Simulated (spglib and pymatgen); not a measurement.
# Cr₃GeC in Cmcm

Space group Cmcm (No. 63); a = 2.8679 Å, b = 10.2915 Å, c = 7.6483 Å, α = 90.00°, β = 90.00°, γ = 90.00°

| atom | site | symmetry | x | y | z |
|---|---|---|---|---|---|
| Cr | 8f | m.. | 0.0000 | 0.1256 | 0.5443 |
| Cr | 4c | m2m | 0.0000 | 0.5309 | 0.2500 |
| Ge | 4c | m2m | 0.0000 | 0.2398 | 0.2500 |
| C | 4b | 2/m.. | 0.0000 | 0.5000 | 0.0000 |

In the conventional cell, repeated periodically, the Cr atom at (0.0000, 0.5309, 0.2500) of the first cell is removed; no atom relaxes.

### Question
What space group results, and how do the sites split?

### Answer
Orthorhombic, point group mm2 (order 4, from 8), Pearson symbol oP19. (No energy is implied.) Sites in one of the equivalent settings:

Space group Pmm2 (No. 25); a = 2.8679 Å, b = 7.6483 Å, c = 10.2915 Å, α = β = γ = 90.00°

```
atom  site  symmetry       x       y       z
----  ----  --------  ------  ------  ------
Cr      2g       m..  0.0000  0.2057  0.8744
Cr      2h       m..  0.5000  0.2943  0.6256
Cr      1a       mm2  0.0000  0.0000  0.5309
Cr      1d       mm2  0.5000  0.5000  0.9691
Ge      1c       mm2  0.5000  0.0000  0.7398
Ge      1b       mm2  0.0000  0.5000  0.7602
C       2h       m..  0.5000  0.2500  0.0000
Cr      2h       m..  0.5000  0.2057  0.3744
Cr      2g       m..  0.0000  0.2943  0.1256
Cr      1c       mm2  0.5000  0.0000  0.0309
Ge      1a       mm2  0.0000  0.0000  0.2398
Ge      1d       mm2  0.5000  0.5000  0.2602
C       2g       m..  0.0000  0.2500  0.5000
```

Coordinates from mp-29804 of the Materials Project (computed, not measured). By spglib and pymatgen, symprec 0.01 Å.
